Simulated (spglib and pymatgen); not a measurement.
Film: LiCrS2, P-3m1 (No. 164), a = b = 3.4943 Å, c = 5.9714 Å, α = β = 90.00°, γ = 120.00°.

Substrate: MgO, Fm-3m (No. 225), a = b = c = 4.1940 Å, α = β = γ = 90.00°; face (001).

### Question
Find a small coincidence cell for low-index faces of LiCrS2 on MgO (001), and its misfit.

### Answer
One answer among several that fit: lattice matching after Zur and McGill, cells up to 250 Å², about 3 % in length and 1 % in angle, strain as put on the film; geometry alone, chemistry at the interface ignored.

```json
[
 {"film face": "(001)", "film meshes": "5", "substrate meshes": "6", "area (Å²)": "52.8", "side 1 (Å)": "5.93", "side 2 (Å)": "9.38", "angle (°)": "71.6", "strain 1 (%)": "-2.0", "strain 2 (%)": "+1.4"},
 {"film face": "(100)", "film meshes": "5", "substrate meshes": "12", "area (Å²)": "105.5", "side 1 (Å)": "5.93", "side 2 (Å)": "17.79", "angle (°)": "90.0", "strain 1 (%)": "-0.7", "strain 2 (%)": "+1.8"},
 {"film face": "(110)", "film meshes": "1", "substrate meshes": "4", "area (Å²)": "35.2", "side 1 (Å)": "5.93", "side 2 (Å)": "5.93", "angle (°)": "90.0", "strain 1 (%)": "-0.7", "strain 2 (%)": "-2.0"},
 {"film face": "(012)", "film meshes": "6", "substrate meshes": "20", "area (Å²)": "175.9", "side 1 (Å)": "8.39", "side 2 (Å)": "20.97", "angle (°)": "90.0", "strain 1 (%)": "-1.3", "strain 2 (%)": "+0.0"}
]
```

MgO: Coordinates from mp-1265 of the Materials Project (computed, not measured).

Structure: Materials Project mp-4226, relaxed with DFT. By spglib and pymatgen, symprec 0.01 Å.
